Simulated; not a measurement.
Input (B97M-V/def2-TZVPD):

Input for the program:
```yaml
crystal:
  periodic: [false, false, false]
  atoms:
    - {symbol: Si, position_ang: [0.00745665, -0.03441477, 0.64281757]}
    - {symbol: Br, position_ang: [-1.20138404, -1.73226734, -0.16477126]}
    - {symbol: Br, position_ang: [2.10477052, -0.16420213, -0.11917239]}
    - {symbol: Br, position_ang: [-0.90636913, 1.91023537, 0.02681663]}
basis:
  gaussian:
    orbitals: def2-TZVPD
hamiltonian:
  xc: {name: B97M-V}
magnetization: {spin_polarized: true, initial_magnetization: 1}
output: {forces: true}
```

End of the output:

```
integrals: 0.24 GiB planned
1535 factors; their error is unknown
mean field: 1.83 GiB planned
mean field evaluation 1: about -217979.4163 eV, gradient 8.3e0 eV
mean field evaluation 2: about -217979.6022 eV, gradient 7.0e0 eV
mean field evaluation 4: about -217979.8401 eV, gradient 5.3e-1 eV
mean field evaluation 8: about -217979.8290 eV, gradient 3.1e-2 eV
mean field evaluation 16: about -217979.8290 eV, gradient 7.7e-5 eV
mean field -217979.82902360 eV, -8010.6109645824 hartree, gradient 7.7e-5 eV, S^2 0.753120; 0 other end points of the search recorded, 0 dependent functions left out
the calculation of the forces begins
reference -217979.82911142 eV, -8010.6109678096 hartree; 60, 59 occupied and 154, 155 virtual orbitals, 1535 factors
Total energy: -217979.82911142 eV, -8010.6109678096 hartree
Atom 0 at     0.007457    -0.034415     0.642818 Å, force    -0.002968     0.012810    -0.238983 eV/Å
Atom 1 at    -1.201384    -1.732267    -0.164771 Å, force     0.154782     0.218229     0.089811 eV/Å
Atom 2 at     2.104771    -0.164202    -0.119172 Å, force    -0.268803     0.017358     0.083904 eV/Å
Atom 3 at    -0.906369     1.910235     0.026817 Å, force     0.116989    -0.248397     0.065267 eV/Å
Dipole moment:     0.001193    -0.005516     0.103032 e Å
```

It need not be the lowest isomer of its formula.
